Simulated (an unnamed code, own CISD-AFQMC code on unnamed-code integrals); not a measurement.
CH2, SMILES `[CH2]` (excited singlet) (charge 0, multiplicity 1). This singlet is an excited state, 0.39 eV above the relaxed triplet at the level composite: frozen-core CCSD(T) with HF/cc-pV5Z and the correlation energy extrapolated as X^-3 from cc-pVQZ and cc-pV5Z, plus full CI minus CCSD(T) in cc-pVDZ // PBE0-D3(BJ)/def2-TZVP (unnamed code).

Z-matrix (Å, degrees):
```
C
H 1 1.1125
H 1 1.1125 2 101.59
```
Charge 0, spin multiplicity 1.

Frozen-core energies in cc-pVTZ from the unnamed code at a geometry from PBE0-D3(BJ)/def2-TZVP; the HF reference has <S^2> = 0.00 (restricted, and unstable towards unrestricted orbitals) and the T1 diagnostic is 0.009.

```
level    energy (Ha)
-------  -----------
HF         -38.89216
MP2        -39.03093
CCSD       -39.05655
CCSD(T)    -39.06138
```

Question: Estimate the energies of CCSDT, CCSDT(Q), phaseless AFQMC, CISD trial (own CISD-AFQMC code on the unnamed code integrals; ±0.15 mHa) and CCSDTQ, and give each level's difference from CCSDTQ.

Answer: 
| level | energy (Ha) | difference from CCSDTQ (mHa) |
|---|---|---|
| MP2 | -39.03093 | 31.48 |
| CCSD | -39.05655 | 5.86 |
| CCSD(T) | -39.06138 | 1.03 |
| CCSDT | -39.06219 | 0.22 |
| CCSDT(Q) | -39.06238 | 0.03 |
| phaseless AFQMC, CISD trial (own CISD-AFQMC code on the unnamed code integrals; ±0.15 mHa) | -39.06211 | 0.30 |
| CCSDTQ | -39.06241 | 0.00 |
